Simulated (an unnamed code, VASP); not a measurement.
**BiBr5 in two plane-wave programs**

One calculation is typed for both programs; each brings its own data sets and cutoff. How far apart do they land? The cell is generated by rule, not measured, and may not be a known phase. The cell is taken from a series of runs on this material, whose earlier steps may have relaxed, scaled, displaced or heated it; both programs get it as it stands.

Main program and level: unnamed code; plane waves, with VASP 6.6.1 beside it; zone-centre phonons at PBEsol.

The structure was built from a prototype and need not be the compound's stable phase.

## Step 1: The structure

Symmetry: I4/m, No. 87, tetragonal system. Conventional cell: a = 8.177 Å, b = 8.177 Å, c = 5.805 Å, α = 90.00°, β = 90.00°, γ = 90.00°. Bi has 6 Br at 2.71 to 2.90 Å nearest. Br has 1 Bi at 2.71 Å and 1 Br at 2.90 Å nearest. Nearest to Br lie 2 Bi at 2.90 Å. Farther neighbours and most contacts between anions are not listed.

## Step 2: unnamed code: zone-centre phonons, PBEsol

The unnamed code runs on its default PAW (the set named soft_2) files.

Second derivatives magnify differences that forces hide, and they need a tight electronic threshold.

Contents of input.yaml:

```yaml
crystal:
  lattice:
    - [-4.0883993779, 4.0883993779, 2.9024144903]
    - [4.0883993779, -4.0883993779, 2.9024144903]
    - [4.0883993779, 4.0883993779, -2.9024144903]
  atoms:
    - { symbol: Bi, position: [0.0, 0.0, 0.0] }
    - { symbol: Br, position: [0.0455731613, 0.3283777693, 0.3739509306] }
    - { symbol: Br, position: [0.3283777693, 0.9544268387, 0.282804608] }
    - { symbol: Br, position: [0.9544268387, 0.6716222307, 0.6260490694] }
    - { symbol: Br, position: [0.6716222307, 0.0455731613, 0.717195392] }
    - { symbol: Br, position: [0.5, 0.5, 0.0] }
kpoints:
  mp_grid: { grid: [6, 6, 6] }
hamiltonian:
  xc: pbesol
scf:
  occupations: { method: methfessel_paxton, width: 0.15 }
output:
  eigenvalues: true
phonons:
  method: dfpt
```

Launch:

```console
$ dft run input.yaml --threads 8 --pin off --max-ram 14336MiB --backend cpu --events-out ev --progress --plain --runs-dir out
```

Numbers of over 12 decimals in the logs are rounded to 6 here.

The program printed:

```text
zone centre: on kpoints.mp_grid the ground state, and the responses unless they are solved on pairs of k-points, stand on 68 of the mesh's 216 k-points, reduced under 2 symmetry operations, with k and −k counted as one. Each operation leaves every solved displacement unchanged or reverses it
Engine: dft, aarch64-unknown-linux-gnu
Pseudopotentials: kind: paw
Pseudopotential: Bi, paw, valence charge 15, recommended cutoff 420 eV (normal), Bi.paw
Pseudopotential: Br, paw, valence charge 7, recommended cutoff 420 eV (normal), Br.paw
Functional definition: PBEsol
  exchange = pbesol_x
  correlation = pbesol_c
Crystal: 6 atoms, lattice volume = 194.056 Å³
Basis set: ecut = 420 eV, 3789 PW (Γ), exchange–correlation on 90×90×90 points (8 copies of the dense FFT grid, shifted against one another)
Bands: 31, of which v1, the nominal top of the filled ones, is band 25 counted from 1 (24 counted from 0)
Symmetry: 8 space group operations
k-points: 68 of 216 (irreducible under 2 space group operations, time reversal used)
Non-local potential: Bi, projectors of the file, l = 0: 2, l = 1: 2, l = 2: 2, l = 3: 2
Non-local potential: Br, projectors of the file, l = 0: 2, l = 1: 2, l = 2: 2
PAW form: soft (Blöchl's): semilocal exchange-correlation on the pseudo side does not see the compensation charge
PAW frozen core: Bi, regenerated for the run's functional, and the local potential with it (the file was generated under x = pbe(κ = 0.804, μ = 0.219515), c = pbe(β = 0.066725))
PAW frozen core: Br, regenerated for the run's functional, and the local potential with it (the file was generated under x = pbe(κ = 0.804, μ = 0.219515), c = pbe(β = 0.066725))
PAW one-centre angular grid: Bi, 590 points (default); XC on 64 Gauss nodes
PAW one-centre angular grid: Br, 110 points (default); XC on 64 Gauss nodes
Initial density: superposition of atomic densities (neutral atoms: chi_scale 0, normalization atom), corrected by the library's trained network
Initial wavefunctions: pseudopotential atomic-orbital guess
Functional: x = pbesol(κ = 0.804, μ = 0.123457), c = pbesol(β = 0.046)
SCF iter   1: F=—  HF=-25925.594286 eV  |F-HF|=—  |Δ(HF+E_count)|=         —  Δρ=3.49e-3  dr2=4.68e-2  ethr=1.77e-3  ⟨swp⟩=8.9  Hψ=11421  notcnv=0  defer=5
preconditioner: auto → LDOS  [metal: Δε(μ)=0.007 eV  Ē_g=9.717 eV  σ=0.150 eV  W_gap=0.04  n_scr=38 (ndim 8)  ℏωp=16.9 eV  f_vac=0.028  D(μ)=6.18/eV (n_scr^D=38)  β→1.0]
SCF iter   2: F=—  HF=-25925.586216 eV  |F-HF|=—  |Δ(HF+E_count)|=   8.07e-3  S|Δr|=    0.00e0  Δρ=1.74e-3  dr2=6.64e-3  ethr=9.37e-5  ⟨swp⟩=2.6  Hψ=3971  notcnv=0  defer=5
SCF iter   3: F=—  HF=-25925.585240 eV  |F-HF|=—  |Δ(HF+E_count)|=   9.76e-4  S|Δr|=    0.00e0  Δρ=5.97e-4  dr2=2.37e-3  ethr=1.33e-5  ⟨swp⟩=2.1  Hψ=3061  notcnv=0  defer=5
SCF iter   4: F=—  HF=-25925.584851 eV  |F-HF|=—  |Δ(HF+E_count)|=   3.88e-4  S|Δr|=    0.00e0  Δρ=3.70e-4  dr2=4.84e-4  ethr=4.73e-6  ⟨swp⟩=2.0  Hψ=2984  notcnv=0  defer=5
SCF iter   5: F=—  HF=-25925.584703 eV  |F-HF|=—  |Δ(HF+E_count)|=   1.49e-4  S|Δr|=    0.00e0  Δρ=7.36e-5  dr2=2.67e-5  ethr=9.69e-7  ⟨swp⟩=2.4  Hψ=3218  notcnv=0  defer=5
SCF iter   6: F=—  HF=-25925.584701 eV  |F-HF|=—  |Δ(HF+E_count)|=   1.42e-6  S|Δr|=    0.00e0  Δρ=2.00e-5  dr2=1.39e-6  ethr=5.33e-8  ⟨swp⟩=2.4  Hψ=3116  notcnv=0  defer=5
SCF iter   7: F=—  HF=-25925.584687 eV  |F-HF|=—  |Δ(HF+E_count)|=   1.42e-5  S|Δr|=    0.00e0  Δρ=3.93e-6  dr2=3.29e-8  ethr=2.78e-9  ⟨swp⟩=2.6  Hψ=3404  notcnv=0  defer=5
SCF iter   8: F=—  HF=-25925.584687 eV  |F-HF|=—  |Δ(HF+E_count)|=   2.63e-8  S|Δr|=    0.00e0  Δρ=1.12e-6  dr2=2.36e-9  ethr=6.59e-11  ⟨swp⟩=2.0  Hψ=3204  notcnv=0  defer=5
SCF iter   9: F=—  HF=-25925.584687 eV  |F-HF|=—  |Δ(HF+E_count)|=  3.24e-10  S|Δr|=    0.00e0  Δρ=2.50e-7  dr2=6.58e-11  ethr=4.72e-12  ⟨swp⟩=2.0  Hψ=3363  notcnv=0  defer=5
SCF iter  10: F=-25925.584687 eV  HF=-25925.584687 eV  |F-HF|=3.64e-12  |Δ(HF+E_count)|=  2.15e-10  S|Δr|=    0.00e0  Δρ=4.18e-8  dr2=2.55e-12  ethr=1.00e-12  ⟨swp⟩=14.1  Hψ=13881  notcnv=0
SCF 1 converged in 10 iterations: F = -25925.584687 eV  dr2 = 2.55e-12
  greatest PAW one-centre occupation: 0.990 electrons in one spin orbital (limit 2), on the Bi atom at site 0 (counted from 0), in its partial waves of l = 2
DFPT response loops at Γ: preconditioner auto → Kerker (q_TF=auto, 2.176 Å⁻¹) (partly filled bands, converged f_vac=0.028); β = 1.00, the filter's whole step (`scf.mixing.beta` (0.50) is not read by the response loops under this deck's `scf.mixing.preconditioner`; to damp them name `kerker` or `kerker_dos`, under which they read `scf.mixing.beta`, and type it under 1.00, their step now; both keys bind the ground state too); Broyden in place of MSR1
SCF converged after 10 iterations
Stability not checked: this state was not tested for a lower state beside it, because cold or Methfessel-Paxton smearing, or corrected tetrahedra, fill the levels in a way that the test cannot read (fill_not_monotonic; see scf.lower_state_search)
Free energy (F): -25925.584687 eV
Harris-Foulkes:  -25925.584687 eV  (|F-HF|=3.64e-12)
Internal energy: -25925.589790 eV  (E = F + TS)
E sigma→0 (E₀):  -25925.585963 eV
Entropy (-TS):   0.005103 eV (0.851 meV/atom)
Fermi energy:    2.865287 eV
--- Per-component energies (eV) ---
  E_band       = -285.870183
  E_kinetic    = 962.862761
  E_local      = -3158.311470  (includes V_loc(G=0)·N_el)
  E_nonlocal   = 918.421369
  E_hartree    = 998.110143
  E_xc         = -1451.683579
  E_vxc        = -655.548312  (∫ρ·V_xc dr)
  E_paw        = -21526.683188  (= ΣΔE_a)
  E_vpaw       = -349.514326  (= ΣTr[D̂ρ^β])
  E_aug_tail   = -0.000473  (compensation charges beyond the density's cutoff)
  E_ewald      = -2668.856456
  E_core_change = 0.551104  (= ΣΔE_core)
  E_smearing   = 0.005103  (= −TS)
  E_closure    = 0.000000  (closes the sum)
  Σ components = -25925.584687   (vs F -25925.584687, Δ=0.00e0)
--- Band table (eV; the first three rows and the last of 68) ---
  k-point 0: bands = [... 21 lower, 1.7650, 2.6276, 2.6276, 2.8733, 2.9933, 8.1729, 8.1729, 8.2274, ... 2 higher]
  k-point 1: bands = [... 21 lower, 1.8794, 2.4909, 2.5968, 2.8465, 3.0746, 7.8517, 7.9070, 8.2114, ... 2 higher]
  k-point 2: bands = [... 21 lower, 2.2520, 2.4020, 2.6628, 2.7776, 3.4397, 7.2388, 7.3812, 8.1799, ... 2 higher]
  k-point 67: bands = [... 21 lower, 2.0287, 2.2160, 2.4313, 2.4313, 2.8279, 7.8119, 8.1888, 8.1888, ... 2 higher]
--- Phonons (Γ-DFPT): 7 representative perturbations + reference, on 68 of 216 k-points (Σ response iterations 21) ---
  k mesh reduced under 2 symmetry operations, with k and −k counted as one. Each operation leaves every solved displacement unchanged or reverses it
  ASR residual: 1.390e-4 → 0.000e0 eV/Å²; symmetrization residual: 2.762e-5 eV/Å²
  ASR residual per site (eV/Å²): 8.42e-5 3.35e-5 3.35e-5 3.35e-5 3.35e-5 1.39e-4
  Γ frequencies (cm⁻¹): -71.88 0.00 0.00 0.00 25.28 25.28 39.18 48.37 48.37 55.17 55.17 73.35 78.79 81.68 132.53 133.04 153.21 153.21
  non-analytic LO–TO correction: not included (Born effective charges unavailable; polar crystals: no LO–TO splitting at Γ)
```

The job ended after 1.7 min (8 threads of Arm Neoverse N1, shared host).

Reading the cycles: dr2 is the Hartree energy of the density residual (eV), the measure of convergence; HF is the Harris–Foulkes estimate of the energy, which meets the free energy F at convergence.

[end of part 1 of 3]

[Lines on the potential files, build, host, timing and source positions are cut from VASP's logs without a mark.]

[Logs are printed without paths, hosts, clocks, repeated set-up lines and the standing remarks that a program may print on its own settings, such as how far it seeks lower states.]

[Hosts, paths, dates, database ids (printed as entryN), source tags and the programs' standing remarks are cut or masked in the printed files.]
